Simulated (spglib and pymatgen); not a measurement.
## Gd(SiOs)₂ in I4/mmm

```cif
data_Gd2Os4Si4
_chemical_formula_sum 'Gd2 Si4 Os4'
_space_group_name_H-M_alt 'I4/mmm'
_space_group_IT_number 139
_space_group_name_Hall '-I 4 2'
_cell_length_a 4.18174
_cell_length_b 4.18174
_cell_length_c 9.66012
_cell_angle_alpha 90.000
_cell_angle_beta 90.000
_cell_angle_gamma 90.000
loop_
_atom_site_label
_atom_site_type_symbol
_atom_site_symmetry_multiplicity
_atom_site_Wyckoff_symbol
_atom_site_fract_x
_atom_site_fract_y
_atom_site_fract_z
_atom_site_occupancy
Gd1 Gd 2 a 0.00000 0.00000 0.00000 1
Si1 Si 4 e 0.00000 0.00000 0.36893 1
Os1 Os 4 d 0.00000 0.50000 0.25000 1
```

Problem. Do the factor-group analysis of the Γ-point phonons.

Solution. Point group 4/mmm, 5 atoms in the primitive cell, 15 modes. Γ = A1g + B1g + 2Eg + 3A2u + 3Eu. Acoustic: A2u + Eu. IR active: 2A2u + 2Eu. Raman active: A1g + B1g + 2Eg. Silent: none. (Labels as in phonopy's character tables, standard setting.)

Problem. Which tensor components does the point group allow?

Solution. 
```
Quantity                                                                               Result
------------------------  -------------------------------------------------------------------
Point group                                                                             4/mmm
Centre of inversion                                                                       yes
Chiral (Sohncke) group                                                                     no
Spontaneous polarisation                                                            forbidden
Dielectric tensor                                       2 independent; non-zero ε11, ε22, ε33
Piezoelectric tensor                                                                 all zero
Elastic tensor            6 independent; non-zero C11, C12, C13, C22, C23, C33, C44, C55, C66
```

(Cartesian frame: a along x, b in the xy plane; Voigt indices.)

Coordinates from mp-21408 of the Materials Project (computed, not measured). By spglib and pymatgen, symprec 0.01 Å.
